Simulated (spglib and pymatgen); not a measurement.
Space group Pnma (No. 62); a = 7.5422 Å, b = 3.9527 Å, c = 5.5996 Å, α = β = γ = 90.00°

```tsv
atom	site	symmetry	x	y	z
Sr	4c	.m.	0.1472	0.2500	0.6928
H	4c	.m.	0.0180	0.2500	0.1094
N	4c	.m.	0.1166	0.2500	0.2370
```

Do the factor-group analysis of the Γ-point phonons.

Point group mmm, 12 atoms in the primitive cell, 36 modes. Γ = 6Ag + 3B1g + 6B2g + 3B3g + 3Au + 6B1u + 3B2u + 6B3u. Acoustic: B1u + B2u + B3u. IR active: 5B1u + 2B2u + 5B3u. Raman active: 6Ag + 3B1g + 6B2g + 3B3g. Silent: 3Au. (Labels as in phonopy's character tables, standard setting.)

Coordinates from mp-1187172 of the Materials Project (computed, not measured). By spglib and pymatgen, symprec 0.01 Å.
